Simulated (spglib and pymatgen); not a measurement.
```
Nd8Ga3Co
1.0
   10.45096     0.00000     0.00000
   -5.22548     9.05080     0.00000
    0.00000     0.00000     7.01413
Nd Ga Co
16 6 2
Direct
  0.65714   0.82857   0.99487
  0.82857   0.65714   0.49487
  0.17143   0.82857   0.99487
  0.34286   0.17143   0.49487
  0.17143   0.34286   0.99487
  0.82857   0.17143   0.49487
  0.33333   0.66667   0.67244
  0.66667   0.33333   0.17244
  0.07373   0.53686   0.28949
  0.53686   0.07373   0.78949
  0.46314   0.53686   0.28949
  0.92627   0.46314   0.78949
  0.46314   0.92627   0.28949
  0.53686   0.46314   0.78949
  0.00000   0.00000   0.27773
  0.00000   0.00000   0.77773
  0.67134   0.83567   0.53478
  0.83567   0.67134   0.03478
  0.16433   0.83567   0.53478
  0.32866   0.16433   0.03478
  0.16433   0.32866   0.53478
  0.83567   0.16433   0.03478
  0.33333   0.66667   0.05552
  0.66667   0.33333   0.55552
```

Task: Compute the reciprocal basis b1, b2, b3 (a_i·b_j = 2π δ_ij).

Result: rows in 1/Å:
```
0.6012  0.3471  0.0000
0.0000  0.6942  0.0000
0.0000  0.0000  0.8958
```

Zone volume 0.3739 Å⁻³.

Task: How many irreducible k-points remain of a Γ-centred 6×6×6 mesh, with time reversal?

Result: 28 of 216.

Task: Give a standard band path and its points in this reciprocal basis.

Result: Several could match; the one computed here: the path of Hinuma et al. (seekpath, lattice type hP2): Γ–M, M–K, K–Γ, Γ–A, A–L, L–H, H–A, L–M, H–K.

```csv
point,k1,k2,k3
Γ,0.0000,0.0000,0.0000
M,0.5000,0.0000,0.0000
K,0.3333,0.3333,0.0000
A,0.0000,0.0000,0.5000
L,0.5000,0.0000,0.5000
H,0.3333,0.3333,0.5000
```

Coordinates from mp-1192259 of the Materials Project (computed, not measured). By spglib and pymatgen, symprec 0.01 Å.
